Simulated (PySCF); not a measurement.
Gas-phase reaction: c-Si₃H₆ + 3 F = 3 SiHF + 3 H

Energies from PySCF (xtb for GFN2), thermal terms from the rigid-rotor harmonic-oscillator model, ideal gas at 1 bar. † marks an energy on the PBE0/def2-TZVP geometry and frequencies; other levels use their own. Open shells (unrestricted): F (multiplicity 2, electronic degeneracy 6), H (multiplicity 2); the rest are closed-shell singlets. GFN2 has no spin-polarisation term. Spin-orbit splitting is ignored; it lowers the true energy and changes the entropy of F. B3LYP is the form with VWN-RPA correlation. c-Si₃H₆, SiHF: computed as isolated molecules; such fragments, hydroxides, amides, oligomers or adducts are transient or little studied in the gas. The harmonic model lacks anharmonicity and excited electronic states, which grow with temperature; levels with a mode under 35 cm⁻¹ are left out.

| level | ΔE electronic, kJ | ΔH°(298 K), kJ | ΔS°(298 K), J/K | ΔG°(1400 K), kJ |
|---|---|---|---|---|
| B3LYP/def2-TZVP† | -257 | -308 | 272 | -684 |
| GFN2-xTB | -247 | -292 | 262 | -651 |
| PBE0/def2-QZVP† | -194 | -245 | 272 | -621 |
| PBE0/def2-TZVP | -183 | -234 | 272 | -610 |
| ωB97M-V/def2-TZVP† | -272 | -324 | 272 | -700 |
| ωB97X-V/def2-TZVP† | -209 | -260 | 272 | -636 |
ΔH° is lowest at ωB97M-V/def2-TZVP† and highest at PBE0/def2-TZVP. No reference value is set beside these.
